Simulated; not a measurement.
## Input and output of a self-consistent single point for BaCaNbInO6 (P1, 10 atoms in the cell) (unnamed code)

Level of theory: PBE0, default PAW files made with PBE (plane waves; the unnamed code).

Input as run:

Input for the unnamed code:
```yaml
crystal:
  lattice:
    - [0.000000, 4.158805, 4.158805]
    - [4.158805, 0.000000, 4.158805]
    - [4.158805, 4.158805, 0.000000]
  atoms:
    - { symbol: Ba, position: [0.256368, 0.224331, 0.271040] }
    - { symbol: Ca, position: [0.760988, 0.743030, 0.763629] }
    - { symbol: Nb, position: [0.481053, 0.508633, 0.517742] }
    - { symbol: In, position: [-0.004254, -0.008250, 0.015683] }
    - { symbol: O, position: [0.754448, 0.247555, 0.233170] }
    - { symbol: O, position: [0.731133, 0.260326, 0.737597] }
    - { symbol: O, position: [0.234584, 0.764100, 0.720176] }
    - { symbol: O, position: [0.262418, 0.765182, 0.242324] }
    - { symbol: O, position: [0.771979, 0.720130, 0.255933] }
    - { symbol: O, position: [0.251282, 0.274964, 0.742706] }
basis:
  ecutwfc: 420.0
kpoints:
  mp_grid: { grid: [3, 3, 3] }
hamiltonian:
  xc: pbe0
  pseudopotentials: { kind: paw }
scf:
  occupations: { method: fixed }
output:
  forces: true
  eigenvalues: true
  stress: true
```

Output (repeated stretches shortened):

```
WARN output.stress: scf.convergence.dr2_threshold = 1e-7 eV (the SCF's general default) is looser than the 1e-9 eV advised for a printed stress (1e-10 eV for …
WARN output.stress: scf.exx.energy_threshold = 1e-6 eV is looser than the 1e-7 eV advised for a stress under a hybrid functional (1e-8 eV for each atom of the …
WARN dft: RAYON_NUM_THREADS=1 ignored (pool sized by the plan → 1); use --threads N
Pseudopotentials: kind: paw
Pseudopotential: Ba, paw, valence charge 10
Pseudopotential: Ca, paw, valence charge 10
Pseudopotential: Nb, paw, valence charge 13
Pseudopotential: In, paw, valence charge 13
Pseudopotential: O, paw, valence charge 6
davidson cushion auto → on  (no smearing: the cushion is to keep the highest requested band from converging to the state above it …
Crystal: 10 atoms, lattice volume = 143.859 Å³
Basis set: ecut = 420 eV, 2741 PW (Γ), exchange–correlation on 80×80×80 points (8 copies of the dense FFT grid, shifted against one another)
Bands: 51, of which v1, the nominal top of the filled ones, is band 41 counted from 1 (40 counted from 0)
Symmetry: 1 space group operations
Space group: P1 (ITA 1), of the structure as read, at distance tolerance 5.2e-5 Å
k-points: 14 of 27 (time reversal used)
PAW frozen core: Ba, regenerated for the run's functional, and the local potential with it
PAW frozen core: Ca, regenerated for the run's functional, and the local potential with it
PAW frozen core: Nb, regenerated for the run's functional, and the local potential with it
PAW frozen core: In, regenerated for the run's functional, and the local potential with it
PAW frozen core: O, regenerated for the run's functional, and the local potential with it
Initial density: superposition of atomic densities (neutral atoms: chi_scale 0, normalization atom), corrected by the library's trained network
Initial wavefunctions: pseudopotential atomic-orbital guess
Eigensolver: davidson
Functional: x = pbe(κ = 0.804, μ = 0.2195149727645171), c = pbe(β = 0.06672455060314922), warm-up for x = 0.75 pbe(κ = 0.804, μ = 0.2195149727645171) + 0.25 exact, c = pbe(β = 0.06672455060314922)
   [... inner SCF lines left out ...]
SCF 1 stopped early in 3 iterations: F = -21330.765552 eV  dr2 = 2.49e-4
Functional: x = 0.75 pbe(κ = 0.804, μ = 0.2195149727645171) + 0.25 exact, c = pbe(β = 0.06672455060314922)
Exchange kernel: α = 0.2500, full range, Wigner–Seitz truncation, v(0) = 8566.0070 eV·Å³, q-mesh 3×3×3, nearest image of the exchange supercell L = 17.64 Å, …
SCF 2 stopped early in 9 iterations: F = -21339.944350 eV  dr2 = 1.40e-6
hybrid outer 1: dexx = +6.493e-2 eV, tail = 8.06e-5 eV
Exchange kernel: α = 0.2500, full range, Wigner–Seitz truncation, v(0) = 8566.0070 eV·Å³, q-mesh 3×3×3, nearest image of the exchange supercell L = 17.64 Å, …
SCF 3 converged in 6 iterations: F = -21339.943731 eV  dr2 = 1.04e-9
hybrid outer 2: dexx = +1.850e-6 eV, tail = 2.54e-8 eV, Δε = 3.02e-3 eV (about 5.81e-5 eV left of the loop's levels), ΔF = 1.72e-2 eV/Å (tail 1.56e-3)
Exchange kernel: α = 0.2500, full range, Wigner–Seitz truncation, v(0) = 8566.0070 eV·Å³, q-mesh 3×3×3, nearest image of the exchange supercell L = 17.64 Å, …
SCF 4 converged in 2 iterations: F = -21339.943731 eV  dr2 = 3.23e-10
hybrid outer 3: dexx = +8.143e-10 eV, tail = 7.21e-10 eV, Δε = 6.34e-5 eV (about 1.21e-5 eV left of the loop's levels), ΔF = 2.53e-4 eV/Å (tail 2.13e-4)
hybrid SCF converged: 3 outer / 17 inner (+3 warm-up), last move |dexx| = 8.14e-10 eV, tail = 7.21e-10 eV
Stability not checked (fock_operator)
Free energy (F): -21339.943731 eV
Frozen-core exchange: fock
Harris-Foulkes:  -21339.943731 eV  (|F-HF|=1.02e-10)
Internal energy: -21339.943731 eV  (E = F + TS)
E sigma→0 (E₀):  -21339.943731 eV
Fermi energy:    7.466718 eV
--- Per-component energies (eV) ---
  E_band       = -477.315071
  E_kinetic    = 2138.691721
  E_local      = -5072.280426  (includes V_loc(G=0)·N_el)
  E_nonlocal   = 884.324041
  E_hartree    = 1840.647563
  E_xc         = -879.238190
  E_vxc        = -915.510703  (∫ρ·V_xc dr)
  E_exx        = -266.717144  (= α·E_x^exact, valence–valence)
  E_paw        = -14269.365406  (= ΣΔE_a)
  E_vpaw       = -660.414877  (= ΣTr[D̂ρ^β])
  E_aug_tail   = 0.014573  (compensation charges beyond the density's cutoff)
  E_ewald      = -5715.686259
  E_core_change = -0.334204  (= ΣΔE_core)
  E_smearing   = -0.000000  (= −TS)
  E_closure    = 0.000000  (closes the sum)
  Σ components = -21339.943731   (vs F -21339.943731, Δ=0.00e0)
--- Forces (eV/Å), atoms counted from 1 ---
  atom   1  Ba     0.30738516    -0.69111356     0.38712398
  atom   2  Ca     0.12576446     0.50412205    -0.08307911
  atom   3  Nb    -1.80431194     0.33637603     0.61674976
  atom   4  In    -0.98653402    -0.77778730     0.48218874
  atom   5  O      3.50130398    -0.32717869    -0.12139356
  atom   6  O      0.08084372    -0.68978232    -0.09140901
  atom   7  O     -0.38494813     0.43013884     0.10847870
  atom   8  O     -0.68129080     2.08685887     0.12805985
  atom   9  O      0.23764633    -0.43013431    -1.98116483
  atom  10  O     -0.39584858    -0.44148619     0.55445447
  max |Σ_I F_I| component: 1.34e-5 eV/Å
--- Stress (GPa, compression-positive) ---
       -4.173540       0.406099       1.626791
        0.406099      -6.570846      -0.239713
        1.626791      -0.239713      -6.118168
  P = ⅓ Tr σ = -5.6209 GPa (-56.209 kbar)
  The stress holds the Pulay correction. Without it, at fixed plane waves, as pw.x and ABINIT print it: P = -6.0125 GPa
--- Band table (eV; the first three rows and the last of 14) ---
  k-point 0: bands = ["-50.9535", "-35.5549", "-25.7110", "-25.6687", "-25.6353", "-18.9931", "-15.0591", "-15.0226", "-14.9830", "-11.4470", "-11.0282", "-10.8408", "-10.1552", "-10.1269", "-10.0749", "-5.8592", "-5.8490", "-5.8300", "-5.6214", [...]
  k-point 1: bands = ["-50.9536", "-35.5549", "-25.7114", "-25.6691", "-25.6360", "-18.9824", "-15.0615", "-15.0275", "-14.9924", "-11.3674", "-10.9319", "-10.7611", "-10.3688", "-10.2879", "-10.1637", "-5.8474", "-5.8333", "-5.8259", "-5.5038", [...]
  k-point 2: bands = ["-50.9536", "-35.5549", "-25.7120", "-25.6691", "-25.6358", "-18.9807", "-15.0621", "-15.0302", "-14.9889", "-11.3590", "-10.9404", "-10.7650", "-10.3717", "-10.2925", "-10.1555", "-5.8523", "-5.8390", "-5.8137", "-5.5131", [...]
  k-point 13: bands = ["-50.9536", "-35.5550", "-25.7121", "-25.6695", "-25.6360", "-18.9751", "-15.0719", "-15.0364", "-14.9883", "-11.3154", "-11.0435", "-10.7337", "-10.4254", "-10.2839", "-10.0853", "-5.8408", "-5.8255", "-5.8108", "-5.5361", [...]
```

The run converged, with 20 iterations in all over 4 SCF loops.

The starting cell comes from a database of computed structures (which also holds hypothetical and non-ambient phases and stackings), without a prior relaxation at this level. Its atoms were displaced at random from the sites of space group no. 216. With a pressure of about -6 GPa the cell is away from its equilibrium volume at this level. Forces in this geometry exceed 1 eV/Å. The unnamed code's pressure includes its estimate of the finite-basis (Pulay) stress.

Cost on one core of a shared machine: roughly 5 min.
